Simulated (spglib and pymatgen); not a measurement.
## Sr₂Ti₂Bi₂OF₂: a form to analyse

Space group I4/mmm (No. 139); a = 4.125 Å, b = 4.125 Å, c = 22.068 Å, α = 90.00°, β = 90.00°, γ = 90.00°

| atom | site | symmetry | x | y | z |
|---|---|---|---|---|---|
| Sr | 4e | 4mm | 0.0000 | 0.0000 | 0.3144 |
| Ti | 4c | mmm. | 0.0000 | 0.5000 | 0.0000 |
| Bi | 4e | 4mm | 0.0000 | 0.0000 | 0.0973 |
| O | 2b | 4/mmm | 0.0000 | 0.0000 | 0.5000 |
| F | 4d | -4m2 | 0.0000 | 0.5000 | 0.2500 |

Task: List the spots of the zero-order Laue zone for the beam along [210].

Result: one of each Friedel pair, out to 0.68 1/Å (kinematic intensities, thin crystal, no double diffraction; above 0.5 % of the strongest):

```tsv
hkl	g (1/Å)	d (Å)	I (%)
002	0.091	11.034	8.3
006	0.272	3.678	0.8
008	0.363	2.758	3.8
0 0 10	0.453	2.207	100
0 0 12	0.544	1.839	42
1 -2 1	0.544	1.838	5.9
1 -2 -1	0.544	1.838	5.9
1 -2 3	0.559	1.789	1.0
1 -2 -3	0.559	1.789	1.0
1 -2 5	0.588	1.702	57
1 -2 -5	0.588	1.702	57
1 -2 7	0.628	1.592	2.2
1 -2 -7	0.628	1.592	2.2
0 0 14	0.634	1.576	12
1 -2 9	0.678	1.474	13
1 -2 -9	0.678	1.474	13
```

Structure: Materials Project mp-1078216, relaxed with DFT. Worked out with spglib and pymatgen to 0.01 Å.
